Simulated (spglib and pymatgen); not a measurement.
**La₆Co₁₃Bi: a form to analyse**

Space group I4/mcm (No. 140); a = 8.110 Å, b = 8.110 Å, c = 23.275 Å, α = 90.00°, β = 90.00°, γ = 90.00°

```csv
atom,site,symmetry,x,y,z
La,8f,4..,0.0000,0.0000,0.0993
La,16l,..m,0.3404,0.1596,0.1787
Co,4d,m.mm,0.0000,0.5000,0.0000
Co,16k,m..,0.0652,0.2131,0.0000
Co,16l,..m,0.3233,0.1767,0.0557
Co,16l,..m,0.1143,0.3857,0.0880
Bi,4a,422,0.0000,0.0000,0.2500
```

Primitive lattice vectors (Å):
```
 -4.0548    4.0548   11.6373
  4.0548   -4.0548   11.6373
  4.0548    4.0548  -11.6373
```

Question: Compute the reciprocal basis b1, b2, b3 (a_i·b_j = 2π δ_ij).

Answer: rows in 1/Å:
```
0.0000  0.7748  0.2700
0.7748  0.0000  0.2700
0.7748  0.7748  0.0000
```

Zone volume 0.3241 Å⁻³.

Question: How many irreducible k-points remain of a Γ-centred 8×8×8 mesh, with time reversal?

Answer: 59 of 512.

Structure: Materials Project mp-1200065, relaxed with DFT. By spglib and pymatgen, symprec 0.01 Å.
